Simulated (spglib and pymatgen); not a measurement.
**K$_{2}$VCl$_{6}$ structure problem**

Space group Fm-3m (No. 225); a = b = c = 9.715 Å, α = β = γ = 90.00°

| atom | site | symmetry | x | y | z |
|---|---|---|---|---|---|
| K | 8c | -43m | 0.2500 | 0.2500 | 0.2500 |
| V | 4a | m-3m | 0.0000 | 0.0000 | 0.0000 |
| Cl | 24e | 4m.m | 0.0000 | 0.0000 | 0.2382 |

Question: Which lines does a powder of this crystal give with neutron radiation (λ = 1.5401 Å)?

Answer: Simulated powder pattern, neutron, λ = 1.5401 Å (kinematic, ideal powder, no thermal factors, coherent scattering alone; the 30 strongest lines at most, above 1 %, up to 2θ = 90°):

```tsv
2θ (°)	I/Imax (%)	hkl
15.78	1.4	(111)
18.24	7.1	(200)
25.91	7.4	(220)
31.88	100	(222)
36.97	55	(400)
40.43	2.6	(331)
41.53	5.2	(420)
45.70	6.0	(422)
48.65	4.9	(511)+(333)
53.28	57	(440)
56.80	3.8	(442)+(600)
60.18	2.5	(620)
63.44	88	(622)
66.62	26	(444)
68.96	5.4	(551)+(711)
69.72	3.0	(640)
72.77	4.4	(642)
75.02	7.3	(731)+(553)
78.71	16	(800)
80.91	5.5	(733)
81.64	3.3	(644)+(820)
84.54	4.1	(822)+(660)
86.70	2.2	(555)+(751)
87.42	57	(662)
```

Coordinates from mp-1206608 of the Materials Project (computed, not measured). Worked out with spglib and pymatgen to 0.01 Å.
